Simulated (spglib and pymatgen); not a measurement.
# PrSn₂: a form to analyse

PrSn2: orthorhombic, a = 4.4953 Å, b = 16.5084 Å, c = 4.6075 Å, α = 90.00°, β = 90.00°, γ = 90.00°.

Task: Give the spacings of the planes (3 0 -1) and (321) and the angle between them.

Result: d(3 0 -1) = 1.425 Å, d(321) = 1.404 Å, angle between normals 37.2°; both lie in the zone [1 -3 3].

Task: Give the spacings of the planes (233) and (213) and the angle between them.

Result: d(233) = 1.236 Å, d(213) = 1.264 Å, angle between normals 8.6°; both lie in the zone [3 0 -2].

Task: Compute d for (3 -2 0) and (-2 1 3) and their interplanar angle.

Result: d(3 -2 0) = 1.474 Å, d(-2 1 3) = 1.264 Å, angle between normals 124.6°; both lie in the zone [-6 -9 -1].

Coordinates from mp-1025069 of the Materials Project (computed, not measured). Analysis: spglib and pymatgen, 0.01 Å.
